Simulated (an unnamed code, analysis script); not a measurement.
## MnAu4: energy against the total moment

Wanted: E(M), the field that holds each moment, and the spin susceptibility of MnAu4.

Method: PBE, PAW set soft_2, in the unnamed code.

**1. Starting point**

Symmetry: I4/m, No. 87, tetragonal system. The conventional cell has a = 6.531 Å, b = 6.531 Å, c = 4.002 Å, α = 90.00°, β = 90.00°, γ = 90.00°. Mn has 12 Au at 2.86 to 2.93 Å nearest. Nearest to Au lie 9 Au at 2.85 to 2.98 Å and 3 Mn at 2.86 to 2.93 Å. Farther neighbours are not listed.

The cell comes from the Materials Project, a database of computed structures, and the real compound, where it exists, may take another one.

**2. The collinear state**

A collinear run comes first: it shows whether moments survive, and how large they are.

Contents of input.yaml:

```yaml
crystal:
  lattice:
    - [-3.2652766479, 3.2652766479, 2.0010586799]
    - [3.2652766479, -3.2652766479, 2.0010586799]
    - [3.2652766479, 3.2652766479, -2.0010586799]
  atoms:
    - { symbol: Mn, position: [0.0, 0.0, 0.0], spin: 3.5 }
    - { symbol: Au, position: [0.60154496, 0.79538826, 0.39693323] }
    - { symbol: Au, position: [0.79538826, 0.39845504, 0.1938433] }
    - { symbol: Au, position: [0.20461174, 0.60154496, 0.8061567] }
    - { symbol: Au, position: [0.39845504, 0.20461174, 0.60306677] }
magnetization:
  spin_polarized: true
kpoints:
  mp_grid: { grid: [10, 10, 10] }
hamiltonian:
  xc: pbe
scf:
  occupations: { method: fermi_dirac, width: 0.05 }
  max_iter: 120
  convergence: { dr2_threshold: 1.0e-08 }
output:
  write_density: true
  write_potential: true
  elf: true
  volumetric_format: npy
```

Run with:

```bash
> dft run input.yaml --threads 1 --pin off --max-ram 2560MiB --backend cpu --events-out ev --progress --plain --runs-dir out
```

Numbers of over 12 decimals in the logs are rounded to 6 here.

The log of the run:

```text
Engine: dft, aarch64-unknown-linux-gnu
Pseudopotentials: kind: paw
Pseudopotential: Mn, paw, valence charge 15, recommended cutoff 420 eV (normal), Mn.paw
Pseudopotential: Au, paw, valence charge 19, recommended cutoff 420 eV (normal), Au.paw
Functional definition: PBE
  parameter kappa = 0.804
  parameter beta = 0.066725
  exchange = pbe_x(kappa = kappa, mu = beta*pi^2/3)
  correlation = pbe_c(beta = beta)
Crystal: 5 atoms, lattice volume = 85.341 Å³
Basis set: ecut = 420 eV, 1671 PW (Γ)
Bands: 57, of which v1, the nominal top of the filled ones, is band 46 counted from 1 (45 counted from 0)
Symmetry: 8 space group operations
Space group: I4/m (ITA 87), of the structure as read, at distance tolerance 4.4e-5 Å
Magnetic group: BNS 87.75 (UNI 735), of the structure as read, at distance tolerance 4.4e-5 Å
k-points: 144 of 1000
Non-local potential: Mn, projectors of the file, l = 0: 3, l = 1: 2, l = 2: 3, l = 3: 1
Non-local potential: Au, projectors of the file, l = 0: 3, l = 1: 2, l = 2: 2, l = 3: 1
PAW form: soft (Blöchl's): semilocal exchange-correlation on the pseudo side does not see the compensation charge
PAW one-centre angular grid: Mn, 590 points (default); XC on 64 Gauss nodes
PAW one-centre angular grid: Au, 590 points (default); XC on 64 Gauss nodes
Initial density: superposition of atomic densities (chi_scale 0.1, normalization cell, long waves kept (reshape's long-wave potential 0.01 eV rms))
Starting moments: Σ|m| = 3.5 μB on 1 of 5 sites
Initial wavefunctions: pseudopotential atomic-orbital guess
Functional: x = pbe(κ = 0.804, μ = 0.219515), c = pbe(β = 0.066725)
SCF iter   1: F=—  HF=-56501.671041 eV  |F-HF|=—  |Δ(HF+E_count)|=         —  Δρ=1.18e-1 (↑1.03e-1 ↓1.18e-1)  dr2=6.57e1  dr2_m=6.84e-2  M=3.238 μB ∫|m|=3.414 μB  β_m=0.30  ethr=3.10e-3  ⟨swp⟩=5.5  Hψ=52393  notcnv=0  defer=111
Mixer restart at iter 1: flushing history
preconditioner: auto → Kerker (q_TF=auto, 2.758 Å⁻¹)  [metal: Δε(μ)=0.002 eV  Ē_g=8.505 eV  σ=0.050 eV  W_gap=0.01  n_scr=36 (ndim 8)  ℏωp=28.7 eV  f_vac=0.000  D(μ)=4.06/eV (n_scr^D=36)]
spin=Collinear: Kerker preconditioning applied to the charge; magnetization (m = ρ↑ − ρ↓) channel mixes plain (no charge-response kernel on spin).
SCF iter   2: F=—  HF=-56499.114274 eV  |F-HF|=—  |Δ(HF+E_count)|=    2.56e0  Δρ=4.89e-2 (↑4.89e-2 ↓4.36e-2)  dr2=1.51e1  dr2_m=1.17e-1  M=3.671 μB ∫|m|=3.929 μB  β_m=0.39  ethr=3.10e-3  ⟨swp⟩=3.2  Hψ=35434  notcnv=0  defer=867
SCF iter   3: F=—  HF=-56496.952940 eV  |F-HF|=—  |Δ(HF+E_count)|=    2.16e0  Δρ=2.27e-2 (↑2.27e-2 ↓1.78e-2)  dr2=2.72e0  dr2_m=1.05e-1  M=3.825 μB ∫|m|=4.155 μB  β_m=0.51  ethr=3.10e-3  ⟨swp⟩=2.6  Hψ=28018  notcnv=0  defer=866
SCF iter   4: F=—  HF=-56496.280645 eV  |F-HF|=—  |Δ(HF+E_count)|=   6.72e-1  Δρ=1.74e-2 (↑8.37e-3 ↓1.74e-2)  dr2=2.92e-1  dr2_m=4.70e-2  M=4.018 μB ∫|m|=4.386 μB  β_m=0.72  ethr=2.99e-3  ⟨swp⟩=2.2  Hψ=21681  notcnv=0  defer=866
SCF iter   5: F=—  HF=-56496.531404 eV  |F-HF|=—  |Δ(HF+E_count)|=   2.51e-1  Δρ=1.22e-2 (↑2.66e-3 ↓1.22e-2)  dr2=1.91e-1  dr2_m=2.19e-2  M=4.135 μB ∫|m|=4.498 μB  β_m=0.86  ethr=3.21e-4  ⟨swp⟩=2.4  Hψ=30484  notcnv=0  defer=890
SCF iter   6: F=—  HF=-56496.544251 eV  |F-HF|=—  |Δ(HF+E_count)|=   1.28e-2  Δρ=2.53e-3 (↑2.53e-3 ↓2.08e-3)  dr2=2.82e-3  dr2_m=3.43e-3  M=4.154 μB ∫|m|=4.516 μB  β_m=0.93  ethr=2.09e-4  ⟨swp⟩=2.5  Hψ=25135  notcnv=0  defer=890
SCF iter   7: F=—  HF=-56496.545999 eV  |F-HF|=—  |Δ(HF+E_count)|=   1.75e-3  Δρ=7.27e-4 (↑7.27e-4 ↓5.87e-4)  dr2=3.37e-4  dr2_m=2.78e-4  M=4.146 μB ∫|m|=4.514 μB  β_m=0.88  ethr=3.09e-6  ⟨swp⟩=2.0  Hψ=27868  notcnv=0  defer=939
SCF iter   8: F=—  HF=-56496.545897 eV  |F-HF|=—  |Δ(HF+E_count)|=   1.02e-4  Δρ=1.68e-4 (↑8.95e-5 ↓1.68e-4)  dr2=5.03e-5  dr2_m=6.56e-6  M=4.145 μB ∫|m|=4.512 μB  β_m=0.94  ethr=3.71e-7  ⟨swp⟩=2.0  Hψ=22519  notcnv=0  defer=927
SCF iter   9: F=—  HF=-56496.545895 eV  |F-HF|=—  |Δ(HF+E_count)|=   2.19e-6  Δρ=4.70e-5 (↑4.49e-5 ↓4.70e-5)  dr2=1.47e-6  dr2_m=1.46e-6  M=4.145 μB ∫|m|=4.512 μB  β_m=0.97  ethr=5.53e-8  ⟨swp⟩=2.1  Hψ=21518  notcnv=0  defer=926
SCF iter  10: F=—  HF=-56496.545895 eV  |F-HF|=—  |Δ(HF+E_count)|=   2.33e-7  Δρ=1.83e-5 (↑1.08e-5 ↓1.83e-5)  dr2=2.38e-7  dr2_m=1.47e-7  M=4.145 μB ∫|m|=4.512 μB  β_m=0.98  ethr=1.61e-9  ⟨swp⟩=2.1  Hψ=21997  notcnv=0  defer=926
SCF iter  11: F=—  HF=-56496.545895 eV  |F-HF|=—  |Δ(HF+E_count)|=   1.75e-9  Δρ=4.48e-6 (↑2.14e-6 ↓4.48e-6)  dr2=4.93e-8  dr2_m=1.33e-9  M=4.145 μB ∫|m|=4.512 μB  β_m=0.99  ethr=2.62e-10  ⟨swp⟩=2.3  Hψ=21033  notcnv=0  defer=925
SCF iter  12: F=—  HF=-56496.545895 eV  |F-HF|=—  |Δ(HF+E_count)|=   4.93e-9  Δρ=7.50e-7 (↑7.50e-7 ↓5.21e-7)  dr2=1.13e-9  dr2_m=2.88e-11  M=4.145 μB ∫|m|=4.512 μB  β_m=0.96  ethr=5.42e-11  ⟨swp⟩=1.8  Hψ=18152  notcnv=0  defer=926
SCF iter  13: F=-56496.545895 eV  HF=-56496.545895 eV  |F-HF|=2.91e-11  |Δ(HF+E_count)|=  2.76e-10  Δρ=1.34e-7 (↑1.30e-7 ↓1.34e-7)  dr2=7.63e-11  dr2_m=2.54e-13  M=4.145 μB ∫|m|=4.512 μB  ethr=1.24e-12  ⟨swp⟩=8.9  Hψ=67536  notcnv=0
SCF 1 converged in 13 iterations: F = -56496.545895 eV  dr2 = 7.63e-11
  greatest PAW one-centre occupation: 1.002 electrons in one spin orbital (limit 2), on the Mn atom at site 0 (counted from 0), in its partial waves of l = 1
SCF converged after 13 iterations
Magnetization: 4.1450 μB (47.5725 up, 43.4275 down)
Absolute magnetization: 4.5177 μB (∫|ρ↑−ρ↓|, with the PAW one-centre terms)
Spin contamination: 0.2795 ħ² per cell (⟨S²⟩ above its minimum at these occupations)
Per-site moments (μB) at R_I (Å): [(4.017976, 1.178713), (0.026879, 1.175107), (0.026879, 1.175107), (0.026879, 1.175107), (0.026879, 1.175107)]
Free energy (F): -56496.545895 eV
Harris-Foulkes:  -56496.545895 eV  (|F-HF|=2.91e-11)
Internal energy: -56496.533044 eV  (E = F + TS)
E sigma→0 (E₀):  -56496.539469 eV
Entropy (-TS):   -0.012851 eV (-2.570 meV/atom)
Fermi energy:    19.049254 eV
--- Per-component energies (eV) ---
  E_band       = -1137.963292
  E_kinetic    = 2717.547176
  E_local      = -8944.820956  (includes V_loc(G=0)·N_el)
  E_nonlocal   = 543.713690
  E_hartree    = 3770.529604
  E_xc         = -1024.317290
  E_vxc        = -1244.563630  (∫ρ·V_xc dr)
  E_paw        = -40130.660608  (= ΣΔE_a)
  E_vpaw       = -1750.904479  (= ΣTr[D̂ρ^β])
  E_aug_tail   = 0.005787  (compensation charges beyond the density's cutoff)
  E_ewald      = -13428.530447
  E_smearing   = -0.012851  (= −TS)
  E_closure    = 0.000000  (closes the sum)
  Σ components = -56496.545895   (vs F -56496.545895, Δ=0.00e0)
--- Band table (eV; the first three rows and the last of 288) ---
  k-point 0 ↑: bands = [... 42 lower, 16.8484, 16.9183, 17.2817, 17.2817, 20.1412, 20.7034, 20.7034, 21.3972, ... 7 higher]
  k-point 1 ↑: bands = [... 42 lower, 16.7416, 16.8488, 17.3219, 17.3803, 19.3352, 20.6336, 20.7820, 22.3494, ... 7 higher]
  k-point 2 ↑: bands = [... 42 lower, 16.7519, 16.8389, 17.3969, 17.4857, 18.3558, 20.4880, 20.9180, 23.7273, ... 7 higher]
  k-point 143 ↓: bands = [... 42 lower, 17.2802, 17.2802, 20.4866, 20.5040, 20.5040, 20.5274, 20.6754, 20.7816, ... 7 higher]
```

Elapsed: 2 min, on 1 thread of Arm Neoverse V1, shared host; peak memory 1 GiB.

Spin moment in the atom's sphere by atom:

```
atom  spin moment in the atom's sphere (μB)
 Mn1                                   4.02
 Au2                                   0.03
 Au3                                   0.03
 Au4                                   0.03
 Au5                                   0.03
```

Tables count atoms from 1; parts of the log count from 0.

The run ends ferromagnetic, with a net moment of 4.14 μB a cell. With one Mn atom carrying the moment, parallel order of its images is forced by the cell, not found.

Spin density in the ab plane of the conventional cell at fractional z = 0.000, with atoms of Mn and Au within 0.2 Å of it.

Values in e/Å³, 10 rows by 16 columns, each cell a mean:
```
3.0 1.0 0.1 0.0 0.0 0.0 0.0 0.0 0.0 0.0 0.0 0.0 0.0 0.1 0.5 2.2
0.1 0.1 0.0 0.0 0.0 0.0 0.0 0.0 0.0 0.0 0.0 0.0 0.0 0.0 0.1 0.1
0.0 0.0 0.0 0.0 0.0 0.0 0.0 0.0 0.0 0.0 0.0 0.0 0.0 0.0 0.0 0.0
0.0 0.0 0.0 0.0 0.0 0.0 0.0 0.0 0.0 0.0 0.0 0.0 0.0 0.0 0.0 0.0
0.0 0.0 0.0 0.0 0.0 0.0 0.0 0.0 0.0 0.0 0.0 0.0 0.0 0.0 0.0 0.0
0.0 0.0 0.0 0.0 0.0 0.0 0.0 0.0 0.0 0.0 0.0 0.0 0.0 0.0 0.0 0.0
0.0 0.0 0.0 0.0 0.0 0.0 0.0 0.0 0.0 0.0 0.0 0.0 0.0 0.0 0.0 0.0
0.0 0.0 0.0 0.0 0.0 0.0 0.0 0.0 0.0 0.0 0.0 0.0 0.0 0.0 0.0 0.0
0.3 0.2 0.0 0.0 0.0 0.0 0.0 0.0 0.0 0.0 0.0 0.0 0.0 0.0 0.1 0.3
4.6 1.4 0.2 0.0 0.0 0.0 0.0 0.0 0.0 0.0 0.0 0.0 0.0 0.1 0.7 3.3
```
Columns run along a (6.5 Å), rows up along b (6.5 Å), edges of the conventional cell, whose origin can differ from the input's. Atoms in or near the plane, at fractional coordinates: Mn at (0.00, 0.00), Au at (0.80, 0.40), Au at (0.40, 0.20), Au at (0.60, 0.80), Au at (0.20, 0.60).

Valence density in the ab plane of the conventional cell at fractional z = 0.000, with atoms of Mn and Au within 0.2 Å of it. It is the smooth field of the valence electrons, not physical close to the nuclei.

Values in e/Å³, 10 rows by 16 columns, each cell a mean:
```
11  3  0  0  0  0  0  0  1  2  1  1  0  0  1  8
 0  0  0  0  0  0  0  1  5 10  9  3  1  0  0  0
 0  0  1  2  1  0  0  1  5  9  8  3  0  0  0  0
 0  2  8 11  7  2  0  0  1  1  1  0  0  0  0  0
 0  1  6  9  5  1  0  0  0  0  0  1  2  2  1  0
 0  0  1  1  1  0  0  0  0  0  1  5 10 10  4  1
 0  0  0  0  0  1  2  2  0  0  1  4  8  8  3  1
 0  0  0  0  2  7 12  8  2  0  0  0  1  1  0  0
 1  0  0  0  1  5  8  6  2  0  0  0  0  0  0  1
16  5  0  0  0  1  1  1  0  0  0  0  0  0  2 12
```
Columns run along a (6.5 Å), rows up along b (6.5 Å), edges of the conventional cell, whose origin can differ from the input's. Atoms in or near the plane, at fractional coordinates: Mn at (0.00, 0.00), Au at (0.80, 0.40), Au at (0.40, 0.20), Au at (0.60, 0.80), Au at (0.20, 0.60).

ELF in the ab plane of the conventional cell at fractional z = 0.000, with atoms of Mn and Au within 0.2 Å of it. It is the smooth field of the valence electrons, not physical close to the nuclei.

Ten even steps from '_' (0.13) to '@' (0.85), each cell a mean:
```
@@**..__________....::::::..____==%%
==::____________..--==++==::..__..==
______..______..--++****++--::______
__..::::....__..--**####**==::..____
..::------::....::++****++--..______
..--++****==::....--====--..________
..--**####++--......::::....________
..--**####++--..____..............__
..::==++++==::..______..::--====::..
__..::----::....____..::==******==::
______................::==**%%##++::
________....::----....::==**##**==::
________..--++++++--....::==++==--..
______..::++**##**==......::::::::..
______..::++####**==..____........__
..____..::==++**++--..____________..
##==____..::------..____________::**
@@##::____..........____________==@@
```
Columns run along a (6.5 Å), rows up along b (6.5 Å), edges of the conventional cell, whose origin can differ from the input's. Atoms in or near the plane, at fractional coordinates: Mn at (0.00, 0.00), Au at (0.80, 0.40), Au at (0.40, 0.20), Au at (0.60, 0.80), Au at (0.20, 0.60).

**3. Denser mesh**

Levels at the Fermi energy are partly filled, so moments and energy differences can hang on the k-mesh, and the state is solved again on a denser one.

input.yaml, the sections that differ from step 2:

```yaml
crystal:
  lattice:
    - [-3.2652766479, 3.2652766479, 2.0010586799]
    - [3.2652766479, -3.2652766479, 2.0010586799]
    - [3.2652766479, 3.2652766479, -2.0010586799]
  atoms:
    - { symbol: Mn, position: [0.0, 0.0, 0.0], spin: 4.02 }
    - { symbol: Au, position: [0.60154496, 0.79538826, 0.39693323] }
    - { symbol: Au, position: [0.79538826, 0.39845504, 0.1938433] }
    - { symbol: Au, position: [0.20461174, 0.60154496, 0.8061567] }
    - { symbol: Au, position: [0.39845504, 0.20461174, 0.60306677] }
kpoints:
  mp_grid: { grid: [11, 11, 11] }
basis:
  ecutwfc: 420.0
checkpoint:
  read: start
  write: ck
  compress: false
  write_wavefunctions: false
  write_every: 100000
# magnetization, hamiltonian, scf: as in step 2
# output: removed
```

Run with:

```bash
> dft run input.yaml --threads 2 --pin off --max-ram 5120MiB --backend cpu --events-out ev --progress --plain --runs-dir out
```

The log of the run:

```text
[...]
Absolute magnetization: 4.5154 μB (∫|ρ↑−ρ↓|, with the PAW one-centre terms)
[...]
Per-site moments (μB) at R_I (Å): [(4.013977, 1.178713), (0.025972, 1.175107), (0.025972, 1.175107), (0.025972, 1.175107), (0.025972, 1.175107)]
Free energy (F): -56496.545109 eV
[...]
Internal energy: -56496.532224 eV  (E = F + TS)
E sigma→0 (E₀):  -56496.538667 eV
Entropy (-TS):   -0.012884 eV (-2.577 meV/atom)
Fermi energy:    19.036602 eV
[...]
[key lines of the parts left out:]
SCF converged after 6 iterations
Magnetization: 4.1336 μB (47.5668 up, 43.4332 down)
```

It took 36 s on 2 threads; peak memory 1.2 GiB.

Spin moment in the atom's sphere by atom:

```
atom  spin moment in the atom's sphere (μB)
 Mn1                                   4.01
 Au2                                   0.03
 Au3                                   0.03
 Au4                                   0.03
 Au5                                   0.03
```

The run ends ferromagnetic, with a net moment of 4.13 μB a cell, against 4.14 μB on the first mesh.

**4. The non-magnetic reference**

The state without spin is the zero of E(M).

input.yaml, the sections that differ from step 3:

```yaml
crystal:
  lattice:
    - [-3.2652766479, 3.2652766479, 2.0010586799]
    - [3.2652766479, -3.2652766479, 2.0010586799]
    - [3.2652766479, 3.2652766479, -2.0010586799]
  atoms:
    - { symbol: Mn, position: [0.0, 0.0, 0.0] }
    - { symbol: Au, position: [0.60154496, 0.79538826, 0.39693323] }
    - { symbol: Au, position: [0.79538826, 0.39845504, 0.1938433] }
    - { symbol: Au, position: [0.20461174, 0.60154496, 0.8061567] }
    - { symbol: Au, position: [0.39845504, 0.20461174, 0.60306677] }
# kpoints, hamiltonian, scf, basis: as in step 3
# magnetization: removed
# checkpoint: removed
```

Run with:

```bash
> dft run input.yaml --threads 1 --pin off --max-ram 2560MiB --backend cpu --events-out ev --progress --plain --runs-dir out
```

The log of the run:

```text
[...]
Crystal: 5 atoms, lattice volume = 85.341 Å³
Basis set: ecut = 420 eV, 1671 PW (Γ)
Bands: 52, of which v1, the nominal top of the filled ones, is band 46 counted from 1 (45 counted from 0)
Symmetry: 8 space group operations
[...]
k-points: 186 of 1331
[...]
SCF iter   1: F=—  HF=-56494.395901 eV  |F-HF|=—  |Δ(HF+E_count)|=         —  Δρ=9.75e-3  dr2=6.39e-2  ethr=1.77e-3  ⟨swp⟩=4.7  Hψ=28591  notcnv=0  defer=3
[...]
SCF iter   8: F=-56494.396681 eV  HF=-56494.396681 eV  |F-HF|=4.13e-9  |Δ(HF+E_count)|=   1.79e-8  Δρ=3.04e-6  dr2=8.99e-9  ethr=1.10e-11  ⟨swp⟩=2.0  Hψ=27911  notcnv=0
SCF 1 converged in 8 iterations: F = -56494.396681 eV  dr2 = 8.99e-9
[...]
SCF converged after 8 iterations
Free energy (F): -56494.396681 eV
[...]
Internal energy: -56494.294002 eV  (E = F + TS)
E sigma→0 (E₀):  -56494.345341 eV
Entropy (-TS):   -0.102679 eV (-20.536 meV/atom)
Fermi energy:    18.857270 eV
[...]
```

The job ended after 33 s (1 thread; peak memory 0.74 GiB).

The free collinear run lies 2148 meV below it.

**5. Without spin, levels printed**

Edit input.yaml of step 4 so:

```diff
@@ -21 +21,3 @@
   ecutwfc: 420.0
+output:
+  eigenvalues: true
```

The log of the run:

```text
[...]
Crystal: 5 atoms, lattice volume = 85.341 Å³
Basis set: ecut = 420 eV, 1671 PW (Γ)
Bands: 55, of which v1, the nominal top of the filled ones, is band 46 counted from 1 (45 counted from 0)
Symmetry: 8 space group operations
[...]
k-points: 186 of 1331
[...]
--- Band table (eV; the first three rows and the last of 186) ---
  k-point 0: bands = [... 42 lower, 18.3027, 18.6134, 18.8650, 18.8650, 20.6875, 20.6875, 20.9769, 21.6700, ... 5 higher]
  k-point 1: bands = [... 42 lower, 18.2686, 18.6091, 18.8570, 18.8884, 19.9462, 20.6790, 21.2064, 22.3906, ... 5 higher]
  k-point 2: bands = [... 42 lower, 18.1807, 18.6033, 18.8316, 18.9427, 19.3086, 20.6345, 21.2342, 23.6099, ... 5 higher]
  k-point 185: bands = [... 42 lower, 17.1342, 17.3899, 18.9220, 18.9289, 18.9923, 19.0996, 19.2208, 20.5737, ... 5 higher]
[key lines of the parts left out:]
SCF converged after 8 iterations
Free energy (F): -56494.396681 eV
Fermi energy:    18.857266 eV
```

Wall time 36 s (1 thread); peak memory 0.76 GiB.

[end of part 1 of 2]

[Logs and program files are shortened in this print: banners, set-up blocks, solver, clock and traceback lines can be left out without a mark of their own.]

[Logs are printed without paths, hosts, clocks, repeated set-up lines and the standing remarks that a program may print on its own settings, such as how far it seeks lower states.]

[Hosts, paths, dates, database ids (printed as entryN), source tags and the programs' standing remarks are cut or masked in the printed files.]
